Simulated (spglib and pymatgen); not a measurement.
```
CELL_PARAMETERS angstrom
      5.23100     0.00000     0.00000
      0.00000     5.63316     0.00000
     -4.11993     0.00000     9.20901
ATOMIC_POSITIONS crystal
  Li 0.06360 0.73050 0.65810
  Li 0.93640 0.26950 0.34190
  Li 0.93640 0.23050 0.84190
  Li 0.06360 0.76950 0.15810
  Sn 0.50000 0.00000 0.00000
  Sn 0.50000 0.50000 0.50000
  H  0.00330 0.82250 0.87940
  H  0.99670 0.17750 0.12060
  H  0.99670 0.32250 0.62060
  H  0.00330 0.67750 0.37940
  H  0.33310 0.42070 0.06260
  H  0.66690 0.57930 0.93740
  H  0.66690 0.92070 0.43740
  H  0.33310 0.07930 0.56260
  H  0.55840 0.75300 0.23090
  H  0.44160 0.24700 0.76910
  H  0.44160 0.25300 0.26910
  H  0.55840 0.74700 0.73090
  O  0.11400 0.90640 0.83420
  O  0.88600 0.09360 0.16580
  O  0.88600 0.40640 0.66580
  O  0.11400 0.59360 0.33420
  O  0.25610 0.25840 0.04880
  O  0.74390 0.74160 0.95120
  O  0.74390 0.75840 0.45120
  O  0.25610 0.24160 0.54880
  O  0.41390 0.75440 0.13080
  O  0.58610 0.24560 0.86920
  O  0.58610 0.25440 0.36920
  O  0.41390 0.74560 0.63080
```

**Question.** Give it as an XYZ file.

**Answer.** 
```xyz
30
Lattice="5.2310 0.0000 0.0000 0.0000 5.6332 0.0000 -4.1199 0.0000 9.2090" Properties=species:S:1:pos:R:3 pbc="T T T"
Li    -2.3786     4.1150     6.0604
Li     3.4897     1.5181     3.1486
Li     1.4297     1.2984     7.7531
Li    -0.3187     4.3347     1.4559
Sn     2.6155     0.0000     0.0000
Sn     0.5555     2.8166     4.6045
H     -3.6058     4.6333     8.0984
H      4.7169     0.9999     1.1106
H      2.6569     1.8167     5.7151
H     -1.5458     3.8165     3.4939
H      1.4845     2.3699     0.5765
H     -0.3735     3.2633     8.6325
H      1.6865     5.1865     4.0280
H     -0.5754     0.4467     5.1810
H      1.9697     4.2418     2.1264
H     -0.8586     1.3914     7.0826
H      1.2013     1.4252     2.4781
H     -0.0903     4.2080     6.7309
O     -2.8405     5.1059     7.6822
O      3.9516     0.5273     1.5269
O      1.8916     2.2893     6.1314
O     -0.7805     3.3438     3.0777
O      1.1386     1.4556     0.4494
O     -0.0275     4.1776     8.7596
O      2.0324     4.2722     4.1551
O     -0.9214     1.3610     5.0539
O      1.6262     4.2497     1.2045
O     -0.5152     1.3835     8.0045
O      1.5448     1.4331     3.4000
O     -0.4337     4.2001     5.8090
```

The structure is the DFT-relaxed one (GGA, GGA+U or r2SCAN) of Materials Project entry mp-1194119. Worked out with spglib and pymatgen to 0.01 Å.
